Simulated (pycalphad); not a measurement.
# Effect of Ce content in Al-Ce

Source of the numbers: pycalphad with the COST 507 light-alloy database (1999); pressure 1 atm. The data set is of 1999 and partly superseded. Amounts are mole fractions of atoms.

```
alloy             liquidus (°C)  first solid  solidus (°C)                  phases at 477 °C
----------------  -------------  -----------  ------------  --------------------------------
Al-0.08Ce (at.%)            660          fcc           624  fcc 1.00, AL11_CEND3L under 0.01
Al-0.25Ce (at.%)            659          fcc           624        fcc 0.99, AL11_CEND3L 0.01
Al-0.33Ce (at.%)            ___          fcc           624                               ___
Al-0.66Ce (at.%)            655          fcc           624        fcc 0.97, AL11_CEND3L 0.03
Al-0.99Ce (at.%)            652          fcc           624        fcc 0.95, AL11_CEND3L 0.05
```

Q: Complete the blanks.

A: 
- Al-0.33Ce (at.%), liquidus (°C): 658
- Al-0.33Ce (at.%), phases at 477 °C: fcc 0.98, AL11_CEND3L 0.02

Database names, with the compositions (at.%) that they take in these runs: AL11_CEND3L: Al 79 Ce 21.
